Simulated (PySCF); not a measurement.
C4H7FO, SMILES O[C@H]1C[C@@H](F)C1. Geometry optimised at PBE0-D3(BJ)/def2-SVP. The structure was generated by enumeration; whether it is a known compound was not checked. One conformer was computed; it need not be the lowest.

Calculation: PBE0-D3(BJ)/def2-SVP (PySCF 2.14.0).

Harmonic wavenumbers (cm⁻¹): 112, 272, 332, 436, 439, 480, 579, 800, 823, 933, 984, 1026, 1083, 1093, 1129, 1199, 1214, 1224, 1252, 1275, 1286, 1339, 1404, 1431, 1436, 1489, 3022, 3085, 3088, 3097, 3166, 3173, 3884. Rotational constants (GHz): 8.774, 2.295, 2.087; symmetry number 1.

Work out the zero-point energy and the ideal-gas rigid-rotor harmonic-oscillator thermochemistry at 298.15 K and 1 atm.

ZPE = ½ Σ hcν = ½ × 47584 cm⁻¹ = 68.02 kcal/mol. H − E(el) = 72.26 kcal/mol. Entropy in cal/(mol K): translation 39.41, rotation 26.44, vibration 10.11, total 75.96. G − E(el) = 49.61 kcal/mol. Cp = 23.26 cal/(mol K). Modes under 150 cm⁻¹ make the vibrational entropy uncertain.
